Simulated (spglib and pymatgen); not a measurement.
## Mn3CoAs3Rh2: one structure

```
CELL_PARAMETERS angstrom
      3.65374     0.00000     0.00000
      0.00000     5.59410     3.16030
      0.00000    -5.59410     3.16030
ATOMIC_POSITIONS crystal
  Mn 0.50000 0.58705 0.58705
  Mn 0.50000 0.00234 0.40648
  Mn 0.50000 0.40648 0.00234
  Co 0.00000 0.25993 0.25993
  As 0.00000 0.65187 0.32879
  As 0.00000 0.32879 0.65187
  As 0.50000 0.01940 0.01940
  Rh 0.00000 0.00286 0.74118
  Rh 0.00000 0.74118 0.00286
```

Q: Give the reciprocal lattice vectors (with 2π) and the volume of the Brillouin zone.

A: rows in 1/Å:
```
 1.7197   0.0000   0.0000
 0.0000   0.5616   0.9941
 0.0000  -0.5616   0.9941
```

Zone volume 1.920 Å⁻³.

Q: How many irreducible k-points remain of a Γ-centred 6×4×4 mesh, with time reversal?

A: 28 of 96.

The structure is the DFT-relaxed one (GGA, GGA+U or r2SCAN) of Materials Project entry mp-1221779. Worked out with spglib and pymatgen to 0.01 Å.
